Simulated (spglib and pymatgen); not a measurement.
Total pair distribution g(r) of the ideal crystal, all pairs weighted alike, broadened by a Gaussian of σ = 0.08 Å:

```
r (Å) | g(r)
      1.4 |  0.00
      1.5 | # 0.09
      1.6 | ############# 0.97
      1.7 | ############################## 2.31
      1.8 | ############### 1.17
      1.9 | ## 0.13
      2.0 |  0.02
      2.1 | #### 0.30
      2.2 | ################ 1.24
      2.3 | #################### 1.51
      2.4 | ################## 1.37
      2.5 | ########### 0.87
      2.6 | ############# 0.99
      2.7 | ######### 0.72
      2.8 | ######### 0.70
      2.9 | #################### 1.56
      3.0 | ######################## 1.88
      3.1 | ############### 1.14
      3.2 | ########### 0.85
      3.3 | ######## 0.61
      3.4 | ######## 0.63
      3.5 | ########### 0.84
      3.6 | ######### 0.68
      3.7 | ############# 0.99
      3.8 | ######################### 1.90
      3.9 | ############### 1.16
      4.0 | ### 0.21
      4.1 | ### 0.26
      4.2 | ############# 1.03
      4.3 | ##################### 1.63
      4.4 | ##################### 1.61
      4.5 | ################## 1.40
      4.6 | ################### 1.45
      4.7 | ############# 1.02
      4.8 | ############ 0.91
      4.9 | ######## 0.62
      5.0 | ##### 0.40
      5.1 | ######### 0.72
      5.2 | ################## 1.40
      5.3 | #################### 1.54
      5.4 | ############## 1.07
      5.5 | ###### 0.47
      5.6 | #### 0.30
      5.7 | ####### 0.51
      5.8 | ##################### 1.60
      5.9 | ########################## 2.03
      6.0 | ################ 1.20
```

Q: To which candidate does the pair distribution belong?
A. TmVO4, I4₁/amd, origin choice 1 (No. 141), a = b = 7.0220 Å, c = 6.2413 Å, α = β = γ = 90.00°
B. KTmO2, R-3m, hexagonal axes (No. 166), a = b = 3.3852 Å, c = 18.5261 Å, α = β = 90.00°, γ = 120.00°
C. CsTmO2, P6₃/mmc (No. 194), a = b = 3.4723 Å, c = 13.6119 Å, α = β = 90.00°, γ = 120.00°
D. VBiO4, C2/c (No. 15), a = 7.3379 Å, b = 11.7477 Å, c = 5.1774 Å, α = γ = 90.00°, β = 134.88°

A: A, TmVO4, I4₁/amd, origin choice 1 (No. 141), a = b = 7.0220 Å, c = 6.2413 Å, α = β = γ = 90.00°

Other candidates: VBiO4, DFT-relaxed, Materials Project mp-23506; CsTmO2, DFT-relaxed, Materials Project mp-753799; KTmO2, DFT-relaxed, Materials Project mp-753774.

The structure is the DFT-relaxed one (GGA, GGA+U or r2SCAN) of Materials Project entry mp-19068. Analysis: spglib and pymatgen, 0.01 Å.
